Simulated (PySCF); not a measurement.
# Computed properties of SbH2F, SMILES [F][SbH2]

SbH₂F, SMILES [F][SbH2]. Coordinates come from a PBE0-D3(BJ)/def2-TZVP optimisation. The def2 effective core potentials stand for the cores of Sb; spin–orbit coupling is left out. The values are those of a single conformer. All values are computed for the isolated molecule unless a solvent is named; none is compared with measurement here.

**Structure.** The optimised structure has Cs symmetry. All 6 harmonic modes at PBE0-D3(BJ)/def2-TZVP (PySCF) are real, so it is a minimum.

**Vibrations.** The strongest infrared lines (harmonic, unscaled, degenerate partners summed) lie at 1951 cm⁻¹ (203 km/mol, H 99 %), 1945 cm⁻¹ (172 km/mol, H 99 %), 610 cm⁻¹ (97 km/mol, F 84 %, Sb 14 %). The softest mode is at 610 cm⁻¹ and the zero-point energy is 9.5 kcal/mol.

**Electronic structure.** HF/def2-TZVPD (PySCF) places the frontier levels at -10.40 and 1.11 eV, a gap of 11.51 eV, and gives a dipole moment of 2.74 D and a mean polarisability of 41.3 bohr³.

**Excitations.** TDA-M06-2X/def2-TZVPD (PySCF) has S1 at 4.98 eV (249 nm, f = 0.042, weak); the most intense of the 10 singlets computed lies at 8.55 eV (f = 0.27). T1 (TDA) is at 3.88 eV, 1.10 eV under S1. No vertical singlet excitation falls in the visible range (under 3.1 eV).
